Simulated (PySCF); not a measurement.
Gas-phase reaction: Si + 6 H + 3 SiCl2 → 2 H3SiSiCl3

Energies from PySCF (xtb for GFN2), thermal terms from the rigid-rotor harmonic-oscillator model, ideal gas at 1 bar. † marks an energy on the PBE0/def2-TZVP geometry and frequencies; other levels use their own. CCSD(T) freezes the core. 6-31G* has spherical d functions here. Open shells (unrestricted): Si (multiplicity 3), H (multiplicity 2); the rest are closed-shell singlets. GFN2 has no spin-polarisation term. Spin-orbit splitting is ignored; it lowers the true energy and changes the entropy of Si. B3LYP is the form with VWN-RPA correlation. H3SiSiCl3: computed as isolated molecules; such fragments, hydroxides, amides, oligomers or adducts are transient or little studied in the gas. CCSD(T) isn't extrapolated to the basis-set limit.

GFN2-xTB gives ΔH°(298 K) = -2428 kJ.

Task: What do ωB97M-V/def2-TZVP†, B3LYP/6-31G*, CCSD(T)/def2-SVP† give?

Result: ωB97M-V/def2-TZVP†: -2132 kJ; B3LYP/6-31G*: -2081 kJ; CCSD(T)/def2-SVP†: -2043 kJ. For scale, ΔH°(298 K) is -2428 kJ at this level, -2132 kJ at ωB97M-V/def2-TZVP†, and runs from -2428 to -1716 kJ over the 19 levels computed († marks an energy on the PBE0/def2-TZVP geometry).
